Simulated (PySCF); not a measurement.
Gas-phase reaction: SiH4 + SiH2 + C4H10 (isobutane) = 2 (CH3)2SiH2

Computed with PySCF and rigid-rotor harmonic-oscillator thermochemistry at 1 bar. † marks an energy on the PBE0/def2-TZVP geometry and frequencies; other levels use their own. All species are closed-shell singlets.

BLYP/def2-TZVP† gives ΔH°(298 K) = -315 kJ.

Problem. What do LDA/def2-TZVP†, PBE0/def2-SVP†, PBE0/def2-TZVP give?

Solution. LDA/def2-TZVP†: -365 kJ; PBE0/def2-SVP†: -331 kJ; PBE0/def2-TZVP: -351 kJ. For scale, ΔH°(298 K) is -315 kJ at this level, -341 kJ at ωB97M-V/def2-TZVP†, and runs from -369 to -118 kJ over the 18 levels computed.
